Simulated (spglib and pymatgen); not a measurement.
Nb$_{6}$V$_{3}$Ni$_{3}$C$_{2}$ structure problem

This cell was written in a non-standard basis with a shifted origin.

```
Nb6V3Ni3C2
1.0
    4.08540    -4.09725     5.80186
    0.00000    -8.19451     0.00000
    8.17079    -8.19451     0.00000
C Nb Ni V
4 12 6 6
Direct
  0.42171   0.70554   0.98115
  0.92451   0.20354   0.98115
  0.42171   0.20274   0.48395
  0.92451   0.70474   0.98115
  0.17211   0.33464   0.66645
  0.67251   0.45264   0.29795
  0.17211   0.57364   0.04825
  0.67251   0.45564   0.91635
  0.80331   0.95414   0.04175
  0.30291   0.45414   0.29195
  0.17211   0.95544   0.66645
  0.06231   0.45414   0.91225
  0.67251   0.07404   0.29795
  0.55891   0.95414   0.66395
  0.67251   0.83424   0.91635
  0.17211   0.95284   0.04825
  0.01731   0.79654   0.59235
  0.83151   0.30034   0.68145
  0.01731   0.11174   0.27715
  0.32671   0.79934   0.28005
  0.83151   0.60794   0.37385
  0.32671   0.10894   0.28005
  0.51351   0.61624   0.68665
  0.42791   0.71194   0.47165
  0.93571   0.20634   0.47555
  0.93571   0.70194   0.47555
  0.42791   0.19634   0.98725
  0.51351   0.29204   0.68665
```

**Question.** Find the space group, the conventional cell and the occupied Wyckoff positions.

**Answer.** Orthorhombic, point group mm2, Pearson symbol oI56; the primitive cell holds 28 atoms. Sites, in one of the equivalent choices of origin:

Space group Imm2 (No. 44); a = 8.1708 Å, b = 8.1945 Å, c = 11.6037 Å, α = 90.00°, β = 90.00°, γ = 90.00°

| atom | site | symmetry | x | y | z |
|---|---|---|---|---|---|
| Nb | 2b | mm2 | 0.0000 | 0.5000 | 0.0686 |
| Nb | 2b | mm2 | 0.5000 | 0.0000 | 0.1889 |
| Nb | 8e | 1 | 0.3092 | 0.1893 | 0.3737 |
| Nb | 2a | mm2 | 0.0000 | 0.0000 | 0.9391 |
| Nb | 2a | mm2 | 0.0000 | 0.0000 | 0.3169 |
| Nb | 8e | 1 | 0.1909 | 0.1896 | 0.1235 |
| V | 4d | m.. | 0.5000 | 0.2478 | 0.0053 |
| V | 4c | .m. | 0.2422 | 0.0000 | 0.7514 |
| V | 4d | m.. | 0.0000 | 0.3379 | 0.2942 |
| Ni | 4c | .m. | 0.1538 | 0.5000 | 0.4532 |
| Ni | 4d | m.. | 0.0000 | 0.1548 | 0.7008 |
| Ni | 4c | .m. | 0.1576 | 0.0000 | 0.5461 |
| C | 4d | m.. | 0.0000 | 0.2494 | 0.9997 |
| C | 4c | .m. | 0.2486 | 0.0000 | 0.2483 |

Coordinates from mp-1220550 of the Materials Project (computed, not measured). By spglib and pymatgen, symprec 0.01 Å.
